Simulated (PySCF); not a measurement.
BeGe2H6. Atoms are numbered in the order given.

```xyz
9

Be     0.0000     0.0000     0.0000
Ge     0.0000     0.0000    -2.2090
H      1.4334    -0.0373    -2.8166
H     -0.7490    -1.2227    -2.8166
H     -0.6844     1.2600    -2.8166
Ge     0.0000     0.0000     2.2090
H      1.4334     0.0373     2.8166
H     -0.7490     1.2227     2.8166
H     -0.6844    -1.2600     2.8166
```
Charge 0, spin multiplicity 1.

Geometry optimised at PBE-D3(BJ)/def2-SVP. The structure was generated by enumeration; whether it is a known compound was not checked.

Level of theory: r2SCAN/def2-TZVPD (PySCF).

Mulliken values depend strongly on the basis, most of all with diffuse functions as here. Atomic charges (e):

```json
[
 {"atom": "Be1", "Mulliken": "0.12", "meta-Löwdin": "1.00"},
 {"atom": "Ge2", "Mulliken": "-0.15", "meta-Löwdin": "-0.41"},
 {"atom": "H3", "Mulliken": "0.03", "meta-Löwdin": "-0.03"},
 {"atom": "H4", "Mulliken": "0.03", "meta-Löwdin": "-0.03"},
 {"atom": "H5", "Mulliken": "0.03", "meta-Löwdin": "-0.03"},
 {"atom": "Ge6", "Mulliken": "-0.15", "meta-Löwdin": "-0.41"},
 {"atom": "H7", "Mulliken": "0.03", "meta-Löwdin": "-0.03"},
 {"atom": "H8", "Mulliken": "0.03", "meta-Löwdin": "-0.03"},
 {"atom": "H9", "Mulliken": "0.03", "meta-Löwdin": "-0.03"}
]
```
